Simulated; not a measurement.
Worked example: self-consistent single point of ScMo₂ (P1, 3 atoms in the cell) in the unnamed code.

Method: PBE (plane waves, PAW; the unnamed code).

```xyz
3
Lattice="-1.7917 1.7917 4.3853 1.7917 -1.7917 4.3853 1.7917 1.7917 -4.3853" Properties=species:S:1:pos:R:3 pbc="T T T"
Sc     0.0032     0.0680    -0.0169
Mo    -0.0016    -0.0708     2.9249
Mo    -0.0016     0.0028     5.8625
```

Reference input (self-consistent single point, DFT, PBE, plane waves, default PAW files): basis.ecutwfc = 420 eV; kpoints.mp_grid.grid = 8 8 10; hamiltonian.xc = pbe; hamiltonian.pseudopotentials = {kind: paw} (the program's default PAW files); scf.occupations.method = fermi_dirac; scf.occupations.width = 0.136 eV. This run's input differs from it in these lines:

Input for the unnamed code:
```diff
@@ -11,3 +11,3 @@
 basis:
-  ecutwfc: 420.0
+  ecutwfc: 335.0
 kpoints:
```

Log, with long lists cut:

```
SCF iter   1: F=—  HF=-12046.795663 eV  |F-HF|=—  |Δ(HF+E_count)|=         —  Δρ=5.39e-3  dr2=1.32e-2  ethr=1.77e-3  ⟨swp⟩=3.8  Hψ=28344  notcnv=0
all-band conjugate gradients solve this SCF's bands
preconditioner: auto → Kerker (q_TF=auto, 2.566 Å⁻¹)
SCF iter   2: F=—  HF=-12046.795242 eV  |F-HF|=—  |Δ(HF+E_count)|=   4.21e-4  Δρ=2.75e-3  dr2=3.12e-3  ethr=3.37e-5  ⟨swp⟩=2.0  Hψ=11778  notcnv=0
SCF iter   3: F=—  HF=-12046.794867 eV  |F-HF|=—  |Δ(HF+E_count)|=   3.74e-4  Δρ=4.14e-4  dr2=7.01e-5  ethr=8.00e-6  ⟨swp⟩=2.0  Hψ=10301  notcnv=0
SCF iter   4: F=—  HF=-12046.794870 eV  |F-HF|=—  |Δ(HF+E_count)|=   3.00e-6  Δρ=7.67e-5  dr2=2.96e-6  ethr=1.80e-7  ⟨swp⟩=2.5  Hψ=13284  notcnv=0
SCF iter   5: F=—  HF=-12046.794870 eV  |F-HF|=—  |Δ(HF+E_count)|=   2.55e-7  Δρ=1.97e-5  dr2=2.50e-7  ethr=7.60e-9  ⟨swp⟩=2.2  Hψ=11649  notcnv=0
SCF iter   6: F=-12046.794870 eV  HF=-12046.794870 eV  |F-HF|=1.57e-9  |Δ(HF+E_count)|=   2.02e-8  Δρ=4.32e-6  dr2=6.09e-9  ethr=2.56e-10  ⟨swp⟩=4.0  Hψ=24294  notcnv=0
SCF 1 converged in 6 iterations: F = -12046.794870 eV  dr2 = 6.09e-9
Free energy (F): -12046.794870 eV
Internal energy: -12046.555443 eV  (E = F + TS)
E sigma→0 (E₀):  -12046.675156 eV
Entropy (-TS):   -0.239427 eV (-79.809 meV/atom)
Fermi energy:    15.279177 eV
--- Forces (eV/Å), atoms counted from 1 ---
  atom   1  Sc    -0.03015774    -0.64558540     0.27244456
  atom   2  Mo     0.01355415     0.49496263    -1.11487194
  atom   3  Mo     0.01660268     0.15060933     0.84243868
--- Stress (GPa, compression-positive) ---
      -12.800915       0.016119       0.020211
        0.016119     -13.207258      -1.384864
        0.020211      -1.384864      -2.503121
  P = ⅓ Tr σ = -9.5038 GPa (-95.038 kbar)
  The stress holds the Pulay correction. Without it, at fixed plane waves, as pw.x and ABINIT print it: P = -10.2013 GPa
```

The run converged in 6 iterations. Against the reference run the free energy rises by 6.0 meV/atom, the pressure moves little (-9.51 to -9.50 GPa) and the largest force moves little (1.221 to 1.220 eV/Å).

The starting cell was generated: these elements placed on a structure prototype, without a prior relaxation; it need not be a known phase or ordering of this composition. Its atoms were displaced at random. Spin polarisation is off. Forces in this geometry exceed 1 eV/Å. The unnamed code's pressure includes its estimate of the finite-basis (Pulay) stress. Without the estimate this run gives -10.20 GPa. The cutoff lies below the one recommended for these files.
